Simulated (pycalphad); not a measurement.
Computed with pycalphad from the COST 507 light-alloy database (1999), at 1 atm. These are 1990s assessments: newer ones move some temperatures and phases. Amounts are mole fractions of atoms. Diffusion is slow at the low end, where real alloys seldom reach equilibrium.

### Question
Give the equilibrium state of Cu-1.532Y (wt.%) at 302 °C.

### Answer
FCC_A1, fraction 0.923, with <0.01 Y wt.%; CU6Y, fraction 0.077, with 18.9 Y wt.%.

### Question
Give the equilibrium state of Cu-1.532Y (wt.%) at 977 °C.

### Answer
```
T = 1250.00 K, P = 101325 Pa, N = 1 mol of atoms
G = -64682 J/mol, H = 27382 J/mol, S = 73.65 J/(mol K)  (SER reference)
chemical potentials (J/mol): Cu -63450, Y -175500
phase             fraction      x(Cu)       x(Y)
FCC_A1              0.8155     1.0000   3.07e-12
LIQUID              0.1845     0.9404     0.0596
```

Database names, with the compositions (at.%) that they take in these runs: CU6Y: Cu 85-87 Y 13-15. FCC_A1 is fcc.
